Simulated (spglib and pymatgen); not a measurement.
# Ca2In: a form to analyse

```yaml
crystal:
  lattice:
    - [7.25647, 0.00000, 0.00000]
    - [0.00000, 5.36490, 0.00000]
    - [0.00000, 0.00000, 9.94008]
  atoms:
    - { symbol: Ca, position: [0.46598, 0.75000, 0.79915] }
    - { symbol: Ca, position: [0.53402, 0.25000, 0.20085] }
    - { symbol: Ca, position: [0.03402, 0.25000, 0.29915] }
    - { symbol: Ca, position: [0.96598, 0.75000, 0.70085] }
    - { symbol: Ca, position: [0.32737, 0.75000, 0.43357] }
    - { symbol: Ca, position: [0.67263, 0.25000, 0.56643] }
    - { symbol: Ca, position: [0.17263, 0.25000, 0.93357] }
    - { symbol: Ca, position: [0.82737, 0.75000, 0.06643] }
    - { symbol: In, position: [0.27448, 0.75000, 0.11135] }
    - { symbol: In, position: [0.72552, 0.25000, 0.88865] }
    - { symbol: In, position: [0.22552, 0.25000, 0.61135] }
    - { symbol: In, position: [0.77448, 0.75000, 0.38865] }
```

Give it as an XYZ file.


```xyz
12
Lattice="7.2565 0.0000 0.0000 0.0000 5.3649 0.0000 0.0000 0.0000 9.9401" Properties=species:S:1:pos:R:3 pbc="T T T"
Ca     3.3814     4.0237     7.9436
Ca     3.8751     1.3412     1.9965
Ca     0.2469     1.3412     2.9736
Ca     7.0096     4.0237     6.9665
Ca     2.3756     4.0237     4.3097
Ca     4.8809     1.3412     5.6304
Ca     1.2527     1.3412     9.2798
Ca     6.0038     4.0237     0.6603
In     1.9918     4.0237     1.1068
In     5.2647     1.3412     8.8333
In     1.6365     1.3412     6.0769
In     5.6200     4.0237     3.8632
```

Coordinates from mp-20669 of the Materials Project (computed, not measured). Worked out with spglib and pymatgen to 0.01 Å.
